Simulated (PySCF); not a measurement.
Constitutional and geometric isomers with formula C3H4O. Gas-phase values, no solvent. One relaxed conformer stands for each flexible species; it need not be the lowest. Strings in code marks are SMILES.

B3LYP has the VWN-RPA correlation part, as in Gaussian. 

A: `CC1=CO1`
B: `C1[C@@H]2O[C@H]12`
C: `CC#CO`

Put the candidates in order of dipole moment, lowest first, for PySCF 2.14.0 with B3LYP-D3(BJ)/def2-TZVP.

C (1.53 D), B (2.41 D), A (2.69 D)
